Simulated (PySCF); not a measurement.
Gas-phase reaction: InH + 2 HF → InH3 + 2 F

Method: PySCF energies plus ideal-gas RRHO corrections (1 bar). † marks an energy on the PBE0/def2-TZVP geometry and frequencies; other levels use their own. Open shells (unrestricted): F (multiplicity 2, electronic degeneracy 6); the rest are closed-shell singlets. Spin-orbit splitting is ignored; it lowers the true energy and changes the entropy of F. B3LYP is the form with VWN-RPA correlation. In: scalar-relativistic def2 core potential, no spin-orbit coupling. InH, InH3: computed as isolated molecules; such fragments, hydroxides, amides, oligomers or adducts are transient or little studied in the gas. The harmonic model lacks anharmonicity and excited electronic states, which grow with temperature; levels with a mode under 35 cm⁻¹ are left out.

ΔH° and ΔS° at 298 K: B3LYP/def2-TZVP† 677 kJ, -5 J/K; HF/def2-TZVP† 420 kJ, -5 J/K; M06-2X/def2-TZVP† 682 kJ, -5 J/K; PBE/def2-SVP 683 kJ, -5 J/K; PBE0/def2-QZVP† 674 kJ, -5 J/K.

### Question
With the heat capacities included, give log10 K (1 bar) at 1000, 1200, 1400, 2000, 2500 K from B3LYP/def2-TZVP†, HF/def2-TZVP†, M06-2X/def2-TZVP†, PBE/def2-SVP, PBE0/def2-QZVP†.

### Answer
| T (K) | B3LYP/def2-TZVP† | HF/def2-TZVP† | M06-2X/def2-TZVP† | PBE/def2-SVP | PBE0/def2-QZVP† |
|---|---|---|---|---|---|
| 1000 | -35.4 | -22.0 | -35.7 | -35.7 | -35.3 |
| 1200 | -29.5 | -18.3 | -29.7 | -29.7 | -29.3 |
| 1400 | -25.2 | -15.6 | -25.3 | -25.3 | -25.0 |
| 2000 | -17.4 | -10.6 | -17.5 | -17.5 | -17.3 |
| 2500 | -13.7 | -8.3 | -13.7 | -13.7 | -13.6 |
